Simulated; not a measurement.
Worked example: self-consistent single point of RuAl (P4mm, 2 atoms in the cell) in the unnamed code.

Computed with PBE (plane waves, PAW; the unnamed code).

```
CELL_PARAMETERS angstrom
      2.97505     0.00000     0.00000
      0.00000     2.97505     0.00000
      0.00000     0.00000     2.97505
ATOMIC_POSITIONS crystal
  Al 0.50000 0.50000 0.51681
  Ru 0.00000 0.00000 0.00000
```

Reference input (self-consistent single point, DFT, PBE, plane waves, default PAW files): basis.ecutwfc = 420 eV; kpoints.mp_grid.grid = 11 11 11; hamiltonian.xc = pbe; hamiltonian.pseudopotentials = {kind: paw} (the program's default PAW files); scf.occupations.method = fermi_dirac; scf.occupations.width = 0.1 eV. This run's input differs from it in these lines:

Input for the unnamed code:
```diff
@@ -12,3 +12,3 @@
 kpoints:
-  mp_grid: { grid: [11, 11, 11] }
+  mp_grid: { grid: [18, 18, 18] }
 hamiltonian:
@@ -17,3 +17,3 @@
 scf:
-  occupations: { method: fermi_dirac, width: 0.1 }
+  occupations: { method: methfessel_paxton, width: 1.0 }
 output:
```

Output, abridged:

```
SCF iter   1: F=—  HF=-6417.443069 eV  |F-HF|=—  |Δ(HF+E_count)|=         —  Δρ=3.97e-3  dr2=4.24e-3  ethr=1.77e-3  ⟨swp⟩=5.0  Hψ=41945  notcnv=0
all-band conjugate gradients solve this SCF's bands
preconditioner: auto → none
SCF iter   2: F=—  HF=-6417.442221 eV  |F-HF|=—  |Δ(HF+E_count)|=   8.48e-4  S|Δr|=    0.00e0  Δρ=2.43e-3  dr2=1.84e-3  ethr=2.23e-5  ⟨swp⟩=2.0  Hψ=13217  notcnv=0
SCF iter   3: F=—  HF=-6417.441828 eV  |F-HF|=—  |Δ(HF+E_count)|=   3.93e-4  S|Δr|=    0.00e0  Δρ=3.29e-4  dr2=2.20e-5  ethr=9.69e-6  ⟨swp⟩=1.8  Hψ=9792  notcnv=0
SCF iter   4: F=—  HF=-6417.441779 eV  |F-HF|=—  |Δ(HF+E_count)|=   4.89e-5  S|Δr|=    0.00e0  Δρ=9.09e-5  dr2=1.16e-6  ethr=1.16e-7  ⟨swp⟩=2.1  Hψ=10634  notcnv=0
SCF iter   5: F=-6417.441779 eV  HF=-6417.441779 eV  |F-HF|=9.21e-9  |Δ(HF+E_count)|=   1.79e-7  S|Δr|=    0.00e0  Δρ=1.11e-5  dr2=1.50e-8  ethr=5.26e-10  ⟨swp⟩=5.1  Hψ=37002  notcnv=0
SCF 1 converged in 5 iterations: F = -6417.441779 eV  dr2 = 1.50e-8
Stability not checked (fill_not_monotonic)
Free energy (F): -6417.441779 eV
Internal energy: -6417.439530 eV  (E = F + TS)
E sigma→0 (E₀):  -6417.441216 eV
Entropy (-TS):   -0.002249 eV (-1.124 meV/atom)
Fermi energy:    16.484062 eV
--- Forces (eV/Å), atoms counted from 1 ---
  atom   1  Al     0.00000000     0.00000000    -0.41434006
  atom   2  Ru    -0.00000000     0.00000000     0.41441100
--- Stress (GPa, compression-positive) ---
        6.590207       0.000000       0.000000
        0.000000       6.590207       0.000000
        0.000000       0.000000       6.371188
  P = ⅓ Tr σ = 6.5172 GPa (65.172 kbar)
  The stress holds the Pulay correction. Without it, at fixed plane waves, as pw.x and ABINIT print it: P = 6.4467 GPa
```

The run converged in 5 iterations. Against the reference run the free energy goes up by 10.1 meV/atom, the pressure goes from 6.73 to 6.52 GPa and the largest force hardly changes (0.416 to 0.414 eV/Å).

The starting cell has typed, rounded lattice constants, without a prior relaxation at this level. Its lattice was rescaled by up to half a per cent. One atom was moved a little off its site on purpose. Spin polarisation is off. With a pressure of about 7 GPa the cell is away from its equilibrium volume at this level. The unnamed code's pressure includes its estimate of the finite-basis (Pulay) stress.
